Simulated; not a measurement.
## Input and output of a self-consistent single point for PdIn (P4mm, 2 atoms in the cell) (unnamed code)

Method of the run: PBE, PAW files (plane waves; the unnamed code).

Input:

Input for the unnamed code:
```yaml
# PdIn
crystal:
  lattice:
    - [3.259750, 0.000000, 0.000000]
    - [0.000000, 3.259750, 0.000000]
    - [0.000000, 0.000000, 3.259750]
  atoms:
    - { symbol: In, position: [0.500000, 0.500000, 0.515339] }
    - { symbol: Pd, position: [0.000000, 0.000000, 0.000000] }
basis:
  ecutwfc: 420.0 eV
kpoints:
  mp_grid:
    grid: [10, 10, 10]
hamiltonian:
  xc: pbe
  pseudopotentials:
    paw: { folder: ./paw }
    kind: paw
scf:
  occupations:
    method: gaussian
    width: 0.1 eV
output:
  forces: true
  eigenvalues: true
  stress: true
```

Output, abridged:

```
WARN dft: RAYON_NUM_THREADS=1 ignored (pool sized by the plan → 1); use --threads N
Pseudopotentials: kind: paw
Pseudopotential: In, paw, valence charge 13
Pseudopotential: Pd, paw, valence charge 18
Crystal: 2 atoms, lattice volume = 34.638 Å³
Basis set: ecut = 420 eV, 691 PW (Γ), exchange–correlation on 48×48×48 points (8 copies of the dense FFT grid, shifted against one another)
Bands: 20, of which v1, the nominal top of the filled ones, is band 16 counted from 1 (15 counted from 0)
Symmetry: 8 space group operations
Space group: P4mm (ITA 99), of the structure as read, at distance tolerance 3.3e-5 Å
k-points: 126 of 1000 (time reversal used)
Initial density: superposition of atomic densities (chi_scale 0.1, normalization cell, long waves kept (reshape's long-wave potential 0.00 eV rms))
Initial wavefunctions: pseudopotential atomic-orbital guess
Eigensolver: davidson
Functional: x = pbe(κ = 0.804, μ = 0.2195149727645171), c = pbe(β = 0.06672455060314922)
SCF iter   1: F=—  HF=-12575.053018 eV  |F-HF|=—  |Δ(HF+E_count)|=         —  Δρ=1.93e-1  dr2=1.81e1  ethr=3.10e-3  ⟨swp⟩=5.5  Hψ=11676  notcnv=0
all-band conjugate gradients solve this SCF's bands
preconditioner: auto → none
SCF iter   2: F=—  HF=-12573.375319 eV  |F-HF|=—  |Δ(HF+E_count)|=    1.68e0  Δρ=1.26e-1  dr2=8.51e0  ethr=3.10e-3  ⟨swp⟩=2.0  Hψ=4552  notcnv=0  defer=28
SCF iter   3: F=—  HF=-12571.793311 eV  |F-HF|=—  |Δ(HF+E_count)|=    1.58e0  Δρ=1.86e-2  dr2=1.70e-1  ethr=3.10e-3  ⟨swp⟩=3.3  Hψ=4411  notcnv=0  defer=28
SCF iter   4: F=—  HF=-12571.770796 eV  |F-HF|=—  |Δ(HF+E_count)|=   2.25e-2  Δρ=4.00e-3  dr2=4.67e-3  ethr=5.49e-4  ⟨swp⟩=2.8  Hψ=5242  notcnv=0  defer=39
SCF iter   5: F=—  HF=-12571.768731 eV  |F-HF|=—  |Δ(HF+E_count)|=   2.07e-3  Δρ=1.30e-3  dr2=6.29e-4  ethr=1.51e-5  ⟨swp⟩=2.1  Hψ=3894  notcnv=0  defer=39
SCF iter   6: F=—  HF=-12571.768576 eV  |F-HF|=—  |Δ(HF+E_count)|=   1.55e-4  Δρ=1.23e-4  dr2=8.49e-6  ethr=2.03e-6  ⟨swp⟩=2.0  Hψ=3351  notcnv=0  defer=39
SCF iter   7: F=—  HF=-12571.768586 eV  |F-HF|=—  |Δ(HF+E_count)|=   9.94e-6  Δρ=3.81e-5  dr2=7.99e-7  ethr=2.74e-8  ⟨swp⟩=2.0  Hψ=3279  notcnv=0  defer=39
SCF iter   8: F=—  HF=-12571.768586 eV  |F-HF|=—  |Δ(HF+E_count)|=   1.56e-7  Δρ=1.86e-5  dr2=2.15e-7  ethr=3.23e-10  ⟨swp⟩=6.3  Hψ=11346  notcnv=0
SCF iter   9: F=-12571.768586 eV  HF=-12571.768586 eV  |F-HF|=7.65e-9  |Δ(HF+E_count)|=   4.63e-8  Δρ=3.80e-6  dr2=8.88e-9  ethr=3.23e-10  ⟨swp⟩=4.0  Hψ=7482  notcnv=0
SCF 1 converged in 9 iterations: F = -12571.768586 eV  dr2 = 8.88e-9
SCF converged after 9 iterations
Free energy (F): -12571.768586 eV
Harris-Foulkes:  -12571.768586 eV  (|F-HF|=7.65e-9)
Internal energy: -12571.763403 eV  (E = F + TS)
E sigma→0 (E₀):  -12571.765994 eV
Entropy (-TS):   -0.005183 eV (-2.591 meV/atom)
Fermi energy:    17.109370 eV
--- Per-component energies (eV) ---
  E_band       = -138.488568
  E_kinetic    = 671.516108
  E_local      = -2902.716149  (includes V_loc(G=0)·N_el)
  E_nonlocal   = 698.422776
  E_hartree    = 1183.869039
  E_xc         = -282.441319
  E_vxc        = -266.078985  (∫ρ·V_xc dr)
  E_paw        = -8022.475506  (= ΣΔE_a)
  E_vpaw       = -707.375041  (= ΣTr[D̂ρ^β])
  E_aug_tail   = 0.000395  (compensation charges beyond the density's cutoff)
  E_ewald      = -3917.938747
  E_smearing   = -0.005183  (= −TS)
  E_closure    = 0.000000  (closes the sum)
  Σ components = -12571.768586   (vs F -12571.768586, Δ=0.00e0)
--- Forces (eV/Å), atoms counted from 1 ---
  atom   1  In     0.00000000     0.00000000    -0.22141596
  atom   2  Pd    -0.00000000     0.00000000     0.22140593
  max |Σ_I F_I| component: 1.00e-5 eV/Å
--- Stress (GPa, compression-positive) ---
        5.547015       0.000000       0.000000
        0.000000       5.547015       0.000000
        0.000000       0.000000       5.426121
  P = ⅓ Tr σ = 5.5067 GPa (55.067 kbar)
  The stress holds the Pulay correction. Without it, at fixed plane waves, as pw.x and ABINIT print it: P = 5.4552 GPa
--- Band table (eV; the first three rows and the last of 126) ---
  k-point 0: bands = ["-67.5928", "-33.3367", "-33.3367", "-33.3357", "1.9875", "1.9877", "2.4102", "2.4109", "2.4109", "6.8265", "13.0917", "13.0940", "14.6642", "14.6642", "14.6642", "21.2211", "21.2211", "21.2335", "26.5551", "27.6109"]
  k-point 1: bands = ["-67.5926", "-33.3390", "-33.3365", "-33.3365", "1.9932", "2.0224", "2.4004", "2.4004", "2.4135", "6.9869", "13.0951", "13.1184", "14.5445", "14.5445", "14.6569", "20.1786", "21.5415", "21.5415", "26.9161", "27.5596"]
  k-point 2: bands = ["-67.5922", "-33.3474", "-33.3359", "-33.3359", "2.0085", "2.1130", "2.3732", "2.3732", "2.4220", "7.4658", "13.0982", "13.1265", "14.2622", "14.2622", "14.6377", "18.3159", "22.4243", "22.4243", "27.0363", "27.3906"]
  k-point 125: bands = ["-67.5880", "-33.3642", "-33.3642", "-33.3633", "2.1313", "2.1315", "2.1315", "2.6300", "2.6304", "12.0265", "12.0324", "12.0324", "15.2872", "15.2882", "16.9592", "20.7415", "20.7415", "20.7840", "21.4153", "21.4556"]
```

The run converged in 9 iterations.

The starting cell has typed, rounded lattice constants, without a prior relaxation at this level. Its lattice was rescaled by up to half a per cent. One atom was moved a little off its site on purpose. Spin polarisation is off. With a pressure of about 6 GPa the cell is away from its equilibrium volume at this level. The unnamed code's pressure includes its estimate of the finite-basis (Pulay) stress.
